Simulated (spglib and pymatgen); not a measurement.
# DyZn₅ structure problem

A powder of DyZn₅ is hexagonal.

Simulated powder pattern, Cu Kα, λ = 1.54184 Å (kinematic, ideal powder, no thermal factors, no anomalous dispersion; the 18 strongest lines at most, above 1 %, up to 2θ = 90°):

```csv
2θ (°),I/Imax (%)
21.28,4.8
29.09,45
34.30,31
39.81,35
40.72,100
43.33,26
45.58,7.4
56.40,15
58.26,13
60.30,20
61.43,5.6
65.79,23
72.28,16
77.72,14
78.13,5.5
79.73,5.3
85.84,3.7
88.18,19
```

Question: Assign Miller indices and find the cell.

Answer: Centring P, a = 5.229 Å, b = 5.229 Å, c = 4.176 Å, α = 90.00°, β = 90.00°, γ = 120.00°. Lines: 21.28° (0001), 29.09° (1 0 -1 1), 34.30° (1 1 -2 0), 39.81° (2 0 -2 0), 40.72° (1 1 -2 1), 43.33° (0002), 45.58° (2 0 -2 1), 56.40° (1 1 -2 2), 58.26° (2 1 -3 1), 60.30° (2 0 -2 2), 61.43° (3 0 -3 0), 65.79° (3 0 -3 1), 72.28° (2 2 -4 0), 77.72° (1 1 -2 3), 78.13° (3 0 -3 2), 79.73° (3 1 -4 1), 85.84° (4 0 -4 0), 88.18° (2 2 -4 2). The structure behind the pattern has space group P6/mmm (No. 191); the lines alone need not fix it.

The structure is the DFT-relaxed one (GGA, GGA+U or r2SCAN) of Materials Project entry mp-30627. (spglib and pymatgen; tolerance 0.01 Å.)
